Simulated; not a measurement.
The gradient vanishes at this geometry of [C4H11Ge]+ (point group C1).

```xyz
16

C     -0.8774    -1.3553     0.6789
C      0.1917    -0.7810    -0.2510
C     -0.4086     0.1670    -1.3023
C      1.2717     0.0243     0.5201
Ge     0.4663     1.7999     0.4911
H     -1.6277    -1.9184     0.1069
H     -1.4102    -0.5692     1.2392
H     -0.4308    -2.0409     1.4113
H      0.6838    -1.6107    -0.7832
H      0.3157     0.5256    -2.0469
H     -1.2907    -0.2295    -1.8300
H     -0.8984     1.0850    -0.8084
H      2.2276     0.0859    -0.0185
H      1.4544    -0.3374     1.5400
H      1.0259     2.9480    -0.3714
H     -0.6933     2.2065     1.4239
```
Charge +1, spin multiplicity 1.

Q: Minimum or saddle, according to PBE/def2-TZVP, restricted as run?

A: Minimum. Vibrational wavenumbers (cm⁻¹): 99, 183, 240, 309, 328, 350, 420, 422, 462, 590, 691, 772 (the lowest ones). Another start of this set ends 5.14 kJ/mol lower at this level (same bonds; that end against this one: another conformation, C–C–C–Ge torsions 37/160° against 34/90°; C1).
